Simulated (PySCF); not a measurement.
Gas-phase reaction: AlCl2NH2 ⇌ AlCl2 + NH2

Computed with PySCF and rigid-rotor harmonic-oscillator thermochemistry at 1 bar. † marks an energy on the PBE0/def2-TZVP geometry and frequencies. MP2 freezes the core. Open shells (unrestricted): AlCl2 (multiplicity 2), NH2 (multiplicity 2); the rest are closed-shell singlets. AlCl2NH2: computed as isolated molecules; such fragments, hydroxides, amides, oligomers or adducts are transient or little studied in the gas. MP2 isn't extrapolated to the basis-set limit; its ΔH°(298 K) is 452.9 kJ in def2-SVP and 465.0 kJ in def2-TZVPP. The harmonic model lacks anharmonicity and excited electronic states, which grow with temperature; levels with a mode under 35 cm⁻¹ are left out.

| level | ΔE electronic, kJ | ΔH°(298 K), kJ | ΔS°(298 K), J/K | ΔG°(1800 K), kJ |
|---|---|---|---|---|
| MP2/def2-SVP† | 467 | 453 | 162 | 178 |
| PBE/def2-TZVP† | 440 | 425 | 162 | 150 |
| PBE0/def2-SVP† | 449 | 435 | 162 | 160 |
| r2SCAN/def2-TZVP† | 439 | 425 | 162 | 150 |
| LDA/def2-TZVP† | 513 | 499 | 162 | 224 |
| ωB97X-V/def2-TZVP† | 468 | 453 | 162 | 178 |
ΔH° is lowest at r2SCAN/def2-TZVP† and highest at LDA/def2-TZVP†. No reference value is set beside these.
